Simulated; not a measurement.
H2Al2F, SMILES `[F][Al-][AlH2]` (singlet; the order of the spin states depends on the level) (charge -1, multiplicity 1). This singlet lies 0.23 eV below the relaxed triplet at the level frozen-core CCSD(T)/aug-cc-pVTZ // PBE0-D3(BJ)/def2-TZVPD; other levels give the other order.

Cartesian coordinates (Å):
SMILES: [Al-]([AlH2])[F]
```xyz
5

F      2.9668     0.0265    -0.2931
Al     1.5108    -0.0339     0.5835
Al    -0.9071     0.0243    -0.4308
H     -1.7871     1.2921     0.1523
H     -1.7834    -1.3091    -0.0118
```
Charge -1, spin multiplicity 1.

The restricted HF start is unstable towards unrestricted orbitals.

Q: Give the natural occupations of the active orbitals, the CASSCF energy and the corrected energy for frozen-core fic-MRCISD+Q@CASSCF(2e,2o)/aug-cc-pVTZ // PBE0-D3(BJ)/def2-TZVPD run with an electronic-structure code.

A: 
| Property | Value |
|---|---|
| natural occupations | 1.79, 0.21 |
| CASSCF energy | -584.5642 Ha |
| corrected energy | -585.0059 Ha |
| weight of the reference | 0.891 |
